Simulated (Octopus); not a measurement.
SMILES: [AlH4-]
```xyz
5

Al     0.0000     0.0000    -0.0001
H     -0.2984    -1.2945     0.9404
H      0.2983     1.2946     0.9404
H     -1.2953     0.2982    -0.9396
H      1.2953    -0.2981    -0.9395
```
Charge -1, spin multiplicity 1.
Geometry from GFN2-xTB; it was kept fixed.

All numbers are Octopus results at the level LDA ground state, with LDA ΔSCF and adiabatic-LDA response where listed (grid spacing 0.17 Å, spheres of 7 Å around the atoms; PseudoDojo 0.4 LDA potentials), not measurements.

| Quantity | Value |
|---|---|
| valence electrons | 8 |
| occupied Kohn-Sham levels | -4.59, -1.22 (×3) eV |
| vertical detachment energy by ΔSCF with the hole spread evenly over 3 degenerate or nearly degenerate levels | 4.20 eV |

Grid check at LDA level: a grid finer by a fifth moves the highest occupied level by 0.001 eV, a box wider by 1.5 Å moves the highest occupied level by 0.001 eV.
